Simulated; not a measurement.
# S on Cu(111): change of the work function

Wanted: Δφ(θ) for S/Cu(111), starting from the fcc site.

Method: plane-wave DFT, PBE, built-in PAW.

### 1. Starting point

The cell holds 4 atoms: 4 Cu. Its edges and angles: a = 2.553 Å, b = 2.553 Å, c = 24.253 Å, α = 90.0°, β = 90.0°, γ = 60.0°. Vacuum lies along c.

### 2. The clean slab

The bare slab comes first, as the zero from which every change is counted. The two lowest layers are held at bulk places and the upper ones relax. The dipole correction removes the false field that a one-sided slab makes across the periodic vacuum, so each face gets a flat vacuum level of its own.

input.yaml

```yaml
crystal:
  lattice:
    - [2.5526554801, 0.0, 0.0]
    - [1.27632774, 2.2106644929, 0.0]
    - [0.0, 0.0, 24.2527034153]
  atoms:
    - { symbol: Cu, position: [0.0, 0.0, 0.3710926508] }
    - { symbol: Cu, position: [0.3333333333, 0.3333333333, 0.4570308836] }
    - { symbol: Cu, position: [0.6666666667, 0.6666666667, 0.5429691164] }
    - { symbol: Cu, position: [0.0, 0.0, 0.6289073492] }
kpoints:
  mp_grid: { grid: [12, 12, 1] }
hamiltonian:
  xc: pbe
scf:
  occupations: { method: fermi_dirac, width: 0.1 }
  convergence: { dr2_threshold: 1.0e-08 }
efield:
  axis: 3
  dipole_correction: true
  ramp_position: 0.97
  ramp_width: 0.06
relax:
  f_tol: 0.02
  max_steps: 60
  constraints: [{ sites: [0, 1] }]
output:
  write_potential: true
  write_density: true
  volumetric_format: npy
```

The run is started by

```
$ dft run input.yaml --threads 4 --pin off --max-ram 6144MiB --backend cpu --events-out ev --progress --plain --runs-dir out
```

Numbers of over 12 decimals in the logs are rounded to 6 here.

The log of the run:

```text
Engine: dft, aarch64-unknown-linux-gnu
Pseudopotentials: kind: paw
Pseudopotential: Cu, paw, valence charge 19, recommended cutoff 420 eV (normal), Cu.paw
Functional definition: PBE
  parameter kappa = 0.804
  parameter beta = 0.066725
  exchange = pbe_x(kappa = kappa, mu = beta*pi^2/3)
  correlation = pbe_c(beta = beta)
Crystal: 4 atoms, lattice volume = 136.860 Å³
Basis set: ecut = 420 eV, 2739 PW (Γ), exchange–correlation on 36×36×360 points (8 copies of the dense FFT grid, shifted against one another)
Bands: 46, of which v1, the nominal top of the filled ones, is band 38 counted from 1 (37 counted from 0)
Symmetry: 6 space group operations
k-points: 19 of 144 (time reversal used)
Non-local potential: Cu, projectors of the file, l = 0: 3, l = 1: 2, l = 2: 3, l = 3: 1
PAW form: soft (Blöchl's): semilocal exchange-correlation on the pseudo side does not see the compensation charge
PAW one-centre angular grid: Cu, 590 points (default); XC on 64 Gauss nodes
Initial density: superposition of atomic densities (neutral atoms: chi_scale 0, normalization atom), corrected by the library's trained network
Initial wavefunctions: pseudopotential atomic-orbital guess
Functional: x = pbe(κ = 0.804, μ = 0.219515), c = pbe(β = 0.066725)
SCF iter   1: F=—  HF=-26499.782585 eV  |F-HF|=—  |Δ(HF+E_count)|=         —  Δρ=1.47e-3  dr2=6.66e-3  ethr=1.77e-3  p=0.000 e·Å  D=5.28e-14 V/Å  ΔV_dip=-0.00 eV  dr2_dipole=2.85e-8  V_vac-E_F(+/−)=4.73/4.73 eV  ⟨swp⟩=8.5  Hψ=3842  notcnv=0  defer=14
efield: sawtooth ramp at fractional position 0.9700 (set: `efield.ramp_position`, or a place that a band, a saddle search or an elastic batch's reference lends), width 0.0600; the density the first Hamiltonian is built on has a dipole p = 0.000 e·Å; the dipole correction subtracts the counter field D = 5.28e-14 V/Å, which shifts the + side's vacuum level by -0.00 eV against the − side's; the planar-averaged density in the ramp window peaks in size at 4.1e-5 e/Å³
preconditioner: auto → LDOS  [insulator: Δε(μ)=0.354 eV  Ē_g=8.430 eV  σ=0.100 eV  W_gap=0.62  n_scr=18 (ndim 8)  ℏωp=21.1 eV  f_vac=0.614  D(μ)=1.13/eV (n_scr^D=8)  ε∞_Penn≈7.2  β→1.0]
SCF iter   2: F=—  HF=-26499.789730 eV  |F-HF|=—  |Δ(HF+E_count)|=   7.15e-3  Δρ=2.64e-3  dr2=1.12e-2  ethr=8.77e-6  p=0.000 e·Å  D=7.48e-6 V/Å  ΔV_dip=-0.00 eV  dr2_dipole=6.78e-8  V_vac-E_F(+/−)=4.82/4.82 eV  ⟨swp⟩=2.9  Hψ=2151  notcnv=0  defer=27
SCF iter   3: F=—  HF=-26499.788157 eV  |F-HF|=—  |Δ(HF+E_count)|=   1.57e-3  Δρ=2.15e-3  dr2=3.58e-3  ethr=8.77e-6  p=-0.000 e·Å  D=-6.60e-6 V/Å  ΔV_dip=0.00 eV  dr2_dipole=3.87e-9  V_vac-E_F(+/−)=4.78/4.78 eV  ⟨swp⟩=2.0  Hψ=1532  notcnv=0  defer=27
SCF iter   4: F=—  HF=-26499.787332 eV  |F-HF|=—  |Δ(HF+E_count)|=   8.24e-4  Δρ=2.43e-4  dr2=1.31e-4  ethr=4.72e-6  p=-0.000 e·Å  D=-1.36e-6 V/Å  ΔV_dip=0.00 eV  dr2_dipole=1.44e-9  V_vac-E_F(+/−)=4.77/4.77 eV  ⟨swp⟩=2.0  Hψ=1282  notcnv=0  defer=27
SCF iter   5: F=—  HF=-26499.787315 eV  |F-HF|=—  |Δ(HF+E_count)|=   1.71e-5  Δρ=1.75e-4  dr2=3.18e-5  ethr=1.73e-7  p=-0.000 e·Å  D=-7.63e-8 V/Å  ΔV_dip=0.00 eV  dr2_dipole=4.91e-13  V_vac-E_F(+/−)=4.78/4.78 eV  ⟨swp⟩=2.1  Hψ=1339  notcnv=0  defer=27
SCF iter   6: F=—  HF=-26499.787332 eV  |F-HF|=—  |Δ(HF+E_count)|=   1.71e-5  Δρ=1.60e-4  dr2=2.49e-5  ethr=4.18e-8  p=0.000 e·Å  D=1.03e-7 V/Å  ΔV_dip=-0.00 eV  dr2_dipole=2.58e-12  V_vac-E_F(+/−)=4.78/4.78 eV  ⟨swp⟩=2.3  Hψ=1426  notcnv=0  defer=27
SCF iter   7: F=—  HF=-26499.787333 eV  |F-HF|=—  |Δ(HF+E_count)|=   5.61e-7  Δρ=5.82e-5  dr2=3.29e-6  ethr=3.27e-8  p=0.000 e·Å  D=6.31e-8 V/Å  ΔV_dip=-0.00 eV  dr2_dipole=1.99e-12  V_vac-E_F(+/−)=4.78/4.78 eV  ⟨swp⟩=2.3  Hψ=1131  notcnv=0  defer=27
SCF iter   8: F=—  HF=-26499.787328 eV  |F-HF|=—  |Δ(HF+E_count)|=   4.62e-6  Δρ=1.25e-5  dr2=1.97e-7  ethr=4.33e-9  p=-0.000 e·Å  D=-1.65e-8 V/Å  ΔV_dip=0.00 eV  dr2_dipole=1.97e-13  V_vac-E_F(+/−)=4.78/4.78 eV  ⟨swp⟩=2.1  Hψ=1227  notcnv=0  defer=27
SCF iter   9: F=-26499.787329 eV  HF=-26499.787329 eV  |F-HF|=4.40e-9  |Δ(HF+E_count)|=   1.91e-7  Δρ=2.14e-6  dr2=4.91e-9  ethr=1.32e-11  p=0.000 e·Å  D=1.41e-7 V/Å  ΔV_dip=-0.00 eV  dr2_dipole=3.27e-12  V_vac-E_F(+/−)=4.79/4.79 eV  ⟨swp⟩=8.3  Hψ=6785  notcnv=0
SCF 1 converged in 9 iterations: F = -26499.787329 eV  dr2 = 4.91e-9
  greatest PAW one-centre occupation: 1.000 electrons in one spin orbital (limit 2), on the Cu atom at site 3 (counted from 0), in its partial waves of l = 0
relax step   1: F+E_penalty+E_count = -26499.78732861 eV  Δ(F+E_penalty+E_count) = +0.000e0 eV  max|allowed force component| = 1.263e-2 eV/Å  Δτ_max = 0.0000 Å  (9 SCF iters, accepted)
NSCF: frozen V_eff on 19 k-points
the band table was solved once a step of the walk had ended and its energy, with any forces and stress, was formed, with the checks that follow a solve (4566 applications of the Hamiltonian). They found nothing against the state; the energy, forces and stress were not computed again (output.eigenvalues in the input reference)
WARN: The input density's exchange-correlation potential varies sharply where the density is thin. Do not read a vacuum level from v_tot or v_xc, or from such a field of the output density. On a cell that repeats whose density bears no net charge and no dipole along the vacuum's axis use v_es (v_loc + v_h of the components); under efield.dipole_correction with no amplitude use v_es + v_field, which holds any external [...]
SCF converged after 9 iterations
Free energy (F): -26499.787329 eV
Harris-Foulkes:  -26499.787329 eV  (|F-HF|=4.40e-9)
Internal energy: -26499.748950 eV  (E = F + TS)
E sigma→0 (E₀):  -26499.768139 eV
Entropy (-TS):   -0.038378 eV (-9.595 meV/atom)
Fermi energy:    2.702448 eV
Dipole field:    D = -0.000003 V/Å  (p = -0.000002 e·Å, saw-weighted, corrected)
Work function:   Φ+ = 4.7859 eV   Φ− = 4.7858 eV
Levels:          The Fermi level and band energies are counted from a zero that moves with the ramp; work functions are not
--- Per-component energies (eV) ---
  E_band       = -2495.104472
  E_kinetic    = 1198.592197
  E_local      = -181627.940557  (includes V_loc(G=0)·N_el)
  E_nonlocal   = 1563.718188
  E_hartree    = 89322.477451
  E_xc         = -355.976174
  E_vxc        = -459.154348  (∫ρ·V_xc dr)
  E_paw        = -6655.772125  (= ΣΔE_a)
  E_vpaw       = -1815.295425  (= ΣTr[D̂ρ^β])
  E_aug_tail   = 0.001085  (compensation charges beyond the density's cutoff)
  E_efield     = 0.000000  (sawtooth field / dipole correction)
  E_vefield    = 0.000000  (∫n·V_field dr)
  E_ewald      = 70055.150985
  E_smearing   = -0.038378  (= −TS)
  E_closure    = -0.000000  (closes the sum)
  Σ components = -26499.787329   (vs F -26499.787329, Δ=0.00e0)
--- Forces (eV/Å), atoms counted from 1 ---
  atom   1  Cu     0.00000000     0.00000000     0.01262860
  atom   2  Cu     0.00000000     0.00000000     0.00864278
  atom   3  Cu    -0.00000000     0.00000000    -0.00864300
  atom   4  Cu    -0.00000000    -0.00000000    -0.01263042
  max |Σ_I F_I| component: 2.04e-6 eV/Å
--- Band table (eV; the first three rows and the last of 19) ---
  k-point 0: bands = [... 34 lower, 0.7015, 0.9883, 0.9883, 1.1278, 1.1278, 1.4792, 2.4508, 6.9317, ... 4 higher]
  k-point 1: bands = [... 34 lower, 0.7069, 0.7722, 0.9591, 0.9858, 1.1309, 1.9111, 3.0010, 7.1104, ... 4 higher]
  k-point 2: bands = [... 34 lower, 0.6428, 0.7099, 0.9780, 1.1384, 1.2113, 2.6414, 4.1277, 7.6456, ... 4 higher]
  k-point 18: bands = [... 34 lower, 1.0442, 1.0505, 6.1270, 6.3749, 6.3749, 7.1516, 7.1516, 7.9011, ... 4 higher]
--- Relaxed structure (1 steps of the walk, 1 accepted, 0 SCFs on fresh bases) ---
  F+E_penalty+E_count = -26499.78732861 eV   max|allowed force component| = 1.263e-2 eV/Å
  atoms:
    - { symbol: Cu, position: [0.0, 0.0, 0.3710926508] }
    - { symbol: Cu, position: [0.333333, 0.333333, 0.4570308836] }
    - { symbol: Cu, position: [0.666667, 0.666667, 0.5429691164] }
    - { symbol: Cu, position: [0.0, 0.0, 0.6289073492] }
```

Elapsed: 5.9 s, on 4 threads of Arm Neoverse V1, shared host; peak memory 0.47 GiB; 19 s of CPU time.

No atom moved by 0.005 Å in the relaxation.

This step gave:

- energy at zero smearing: -26499.7681 eV
- work function, upper face: 4.786 eV
- dipole along the normal: -2.12e-6 e·Å

Running mean over 2.084 Å of the planar mean; the ramp of the sawtooth is left out. Electron's electrostatic potential energy less the Fermi level against z:

z (Å), electron's electrostatic potential energy less the Fermi level (eV) and a bar from the least value:
```
      3.0       4.79 ##############################
      3.5       4.79 ##############################
      4.0       4.79 ##############################
      4.5       4.78 ##############################
      5.0       4.78 ##############################
      5.5       4.77 ##############################
      6.0       4.73 ##############################
      6.5       4.60 ##############################
      7.0       4.11 #############################
      7.5       2.00 ########################
      8.0      -2.75 #############
      8.5      -7.12 ####
      9.0      -8.54 #
      9.5      -8.74 
     10.0      -8.78 
     10.5      -8.81 
     11.0      -8.83 
     11.5      -8.82 
     12.0      -8.81 
     12.5      -8.81 
     13.0      -8.82 
     13.5      -8.82 
     14.0      -8.79 
     14.5      -8.76 
     15.0      -8.69 
     15.5      -8.16 #
     16.0      -5.25 ########
     16.5      -0.20 ###################
     17.0       3.41 ###########################
     17.5       4.43 #############################
     18.0       4.68 ##############################
     18.5       4.76 ##############################
     19.0       4.78 ##############################
     19.5       4.78 ##############################
     20.0       4.79 ##############################
     20.5       4.79 ##############################
     21.0       4.79 ##############################
```

The work function of the upper face is 4.79 eV.

(Part 1 of 3 ends here.)

[Logs are printed without paths, hosts, clocks, repeated set-up lines and the standing remarks that a program may print on its own settings, such as how far it seeks lower states.]

[Hosts, paths, dates, database ids (printed as entryN), source tags and the programs' standing remarks are cut or masked in the printed files.]

[Maps of the electrostatic potential energy from the program leave out the sawtooth potential of an applied field or a dipole correction, so their vacuum need not be flat; planar profiles and work functions include it.]
